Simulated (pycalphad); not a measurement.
An equivalent pycalphad script:

```python
from pycalphad import Database, equilibrium, calculate, variables as v
import numpy as np
db = Database('COST507.tdb')
comps = ['CR', 'MN', 'VA']
phases = ['BCC_A2', 'CBCC_A12', 'CR3MN5', 'CUB_A13', 'FCC_A1', 'HIGH_SIGMA', 'LIQUID', 'SIGMA']
eq = equilibrium(db, comps, phases, {v.X('MN'): 0.0825, v.T: np.arange(2400, 499, -50), v.P: 101325, v.N: 1}, output=['HM', 'SM'])
```

Computed with pycalphad from the COST 507 light-alloy database (1999), at 1 atm. No gas phase is included, though pure Mn would boil below 2400 K. The database dates from 1999; later assessments differ in places, in temperatures and in the compounds included. Amounts are mole fractions of atoms. Kinetics are ignored, which matters at the lower temperatures.

Results at three of the temperatures:

```
T = 2300.00 K, P = 101325 Pa, N = 1 mol of atoms
G = -142224 J/mol, H = 97590 J/mol, S = 104.27 J/(mol K)  (SER reference)
chemical potentials (J/mol): Cr -136205, Mn -209168
phase             fraction      x(Cr)      x(Mn)
LIQUID              1.0000     0.9175     0.0825
```

```
T = 2100.00 K, P = 101325 Pa, N = 1 mol of atoms
G = -121902 J/mol, H = 72846 J/mol, S = 92.74 J/(mol K)  (SER reference)
chemical potentials (J/mol): Cr -116774, Mn -178932
phase             fraction      x(Cr)      x(Mn)
BCC_A2              0.6713     0.9341     0.0659
LIQUID              0.3287     0.8835     0.1165
```

```
T = 1700.00 K, P = 101325 Pa, N = 1 mol of atoms
G = -88336 J/mol, H = 44993 J/mol, S = 78.43 J/(mol K)  (SER reference)
chemical potentials (J/mol): Cr -84269, Mn -133558
phase             fraction      x(Cr)      x(Mn)
BCC_A2              1.0000     0.9175     0.0825
```

Changes of the phase set, refined by bisection:

| T (K) | phases above | phases below |
|---|---|---|
| 2121.9 | liquid | bcc + liquid |
| 2080.5 | bcc + liquid | bcc |

BCC_A2 is bcc.
